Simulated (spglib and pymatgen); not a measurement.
**KIn(WO4)2: one structure**

```cif
data_In2K2O16W4
_chemical_formula_sum 'K2 In2 W4 O16'
_space_group_name_H-M_alt 'P-3c1'
_space_group_IT_number 165
_space_group_name_Hall '-P 3 2"c'
_cell_length_a 5.90397
_cell_length_b 5.90397
_cell_length_c 15.14095
_cell_angle_alpha 90.000
_cell_angle_beta 90.000
_cell_angle_gamma 120.000
loop_
_atom_site_label
_atom_site_type_symbol
_atom_site_symmetry_multiplicity
_atom_site_Wyckoff_symbol
_atom_site_fract_x
_atom_site_fract_y
_atom_site_fract_z
_atom_site_occupancy
K1 K 2 a 0.00000 0.00000 0.25000 1
In1 In 2 b 0.00000 0.00000 0.00000 1
W1 W 4 d 0.33333 0.66667 0.12330 1
O1 O 12 g 0.21059 0.33007 0.08680 1
O2 O 4 d 0.33333 0.66667 0.24039 1
```

Treat the ions as point charges K +1, In +3, W +6, O -2: what are the Madelung potentials and the lattice sum per formula unit?

Ewald energy -610.64 eV per KIn(WO4)2 (-58918 kJ/mol). Potentials: K (2a) -11.32 V, In (2b) -34.39 V, W (4d) -57.08 V, O (12g) 26.85 V, O (4d) 24.89 V (zero of potential: the cell average). This is the point-charge term alone, without repulsion, polarisation or covalency.

Structure: Materials Project mp-557734, relaxed with DFT. By spglib and pymatgen, symprec 0.01 Å.
